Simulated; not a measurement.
Input and output of a self-consistent single point for a (001) slab of GeS (parent structure as set up here; 4 atoms in the cell).

Computed with PBE (plane waves, PAW).

```
CELL_PARAMETERS angstrom
      3.13657     0.00000     0.00000
      0.00000     3.13657     0.00000
      0.00000     0.00000    16.67310
ATOMIC_POSITIONS crystal
  Ge 0.00000 0.00000 0.45329
  Ge 0.00000 0.00000 0.64014
  S  0.50000 0.50000 0.35986
  S  0.50000 0.50000 0.54671
```

Reference input (self-consistent single point, DFT, PBE, plane waves, default PAW files): kpoints.mp_grid.grid = 9 9 1; hamiltonian.xc = pbe; hamiltonian.pseudopotentials = {kind: paw} (the program's default PAW files); scf.occupations.method = methfessel_paxton; scf.occupations.width = 0.0073 Ry; efield.axis = 3; efield.dipole_correction = true. This run's input differs from it in these lines:

Input for the program:
```diff
@@ -11,2 +11,4 @@
     - { symbol: S, position: [0.500000, 0.500000, 0.546713] }
+basis:
+  ecutrho_ratio: 2
 kpoints:
```

Output (repeated stretches shortened):

```
SCF iter   1: F=—  HF=-10392.477186 eV  |F-HF|=—  |Δ(HF+E_count)|=         —  Δρ=3.45e-3  dr2=2.35e-1  ethr=1.77e-3  p=0.100 e·Å  D=1.10e-1 V/Å  ΔV_dip=-1.84 eV  dr2_dipole=1.16e-1  V_vac-E_F(+/−)=4.18/6.02 eV  ⟨swp⟩=7.2  Hψ=1771  notcnv=0
all-band conjugate gradients solve this SCF's bands
efield: sawtooth ramp at fractional position 0.9500 (placed from the atoms, in the widest stretch of the axis that holds none …
   [... lines left out ...]
WARN: efield: at this solve's end the planar-averaged density reaches 3.11e-4 e/Å³ inside the ramp window [0.8900, 0.1100] (bound 1e-5 e/Å³), and -2.63e-4 e/Å³ …
SCF 1 converged in 8 iterations: F = -10392.464020 eV  dr2 = 2.07e-8
Stability not checked (fill_not_monotonic)
Free energy (F): -10392.464020 eV
Internal energy: -10392.461891 eV  (E = F + TS)
E sigma→0 (E₀):  -10392.463488 eV
Entropy (-TS):   -0.002130 eV (-0.532 meV/atom)
Fermi energy:    1.397670 eV
Dipole field:    D = 0.134799 V/Å  (p = 0.122194 e·Å, saw-weighted, corrected)
Work function:   Φ+ = 3.8698 eV   Φ− = 6.1182 eV
Levels:          The Fermi level and band energies are counted from a zero that moves with the ramp; work functions are not
   [... lines left out ...]
  atom   1  Ge    -0.00000000     0.00000000    -2.39185173
  atom   2  Ge    -0.00000000     0.00000000    -0.32786891
  atom   3  S      0.00000000    -0.00000000     0.50964641
  atom   4  S      0.00000000    -0.00000000     2.20993768
settings of this run that can trade accuracy for cost: basis.ecutrho_ratio < 4. Do not mix this run's numbers with those of runs without the same settings …
```

The run converged in 8 iterations. Against the reference run the free energy goes down by 13.5 meV/atom and the largest force hardly changes (2.400 to 2.392 eV/Å). The full log also holds: “WARN basis.ecutrho_ratio = 2 (ecutrho = 840 eV) is below the records' recommended cutoff”.

The starting cell was generated: these elements placed on a structure prototype, without a prior relaxation; it need not be a known phase or ordering of this composition. The slab is cut from that crystal, and its faces are unrelaxed. Its lattice was rescaled in the plane by a random factor within 2.5 % of one. Spin polarisation is off, though cut faces can carry moments; the slab shows no gap. Forces in this geometry exceed 1 eV/Å. The cutoff lies below the one recommended for these files.
